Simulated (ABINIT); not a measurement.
Planning a run of ABINIT 10.8.3 on BaTiO3 (P4mm). The input:

```
acell 3*1.0 Angstrom
rprim 
  3.990480000000 0.000000000000 0.000000000000
  0.000000000000 3.990480000000 0.000000000000
  0.000000000000 0.000000000000 4.023030000000
ntypat 3
znucl 56 22 8
natom 5
typat 1 2 3 3 3
xred 
  0.000000000000 0.000000000000 0.000000000000
  0.500000000000 0.500000000000 0.522000000000
  0.500000000000 0.500000000000 0.979000000000
  0.500000000000 0.000000000000 0.488000000000
  0.000000000000 0.500000000000 0.488000000000
pp_dirpath "pseudos"
pseudos "Ba.upf, Ti.upf, O.upf"
ecut 38
ngkpt 4 4 4
nshiftk 1
shiftk 0 0 0
kptopt 1
chksymbreak 0
iscf -2
irdden 1
istwfk *1
nband 88
nbdbuf 8
tolwfr 1e-09
nstep 60
prtvol 0
indata_prefix "in"
outdata_prefix "out"
tmpdata_prefix "tmp"
```

```sh
OMP_NUM_THREADS=1 mpirun -n 4 abinit run.abi > log
```

**Question.** How long will it take on 4 MPI ranks of Arm Neoverse V1, shared host, and how much memory?

It took 59 s; on shared hardware allow 29 s to 2 min. Peak host memory was 0.39 GiB.

[Paths, hosts, dates, memory and timing lines, banners, echoed tables and standing remarks are left out of the program output.]

[Logs are printed without paths, hosts, clocks, repeated set-up lines and the standing remarks that a program may print on its own settings, such as how far it seeks lower states.]

[Runs of the session that timed out or met a known fault of the program may be left out.]

[Hosts, paths, dates, database ids (printed as entryN), source tags and the programs' standing remarks are cut or masked in the printed files.]

[G0W0 gaps are taken among the corrected bands and points alone; a level outside them can change the order at an edge.]

[Where the unnamed code stands beside ABINIT at settings called matched, ABINIT's density can come from a denser mesh and the files from another edition; pairs whose starting gaps differed by over 0.03 eV were left out, so agreement reads better than it is.]
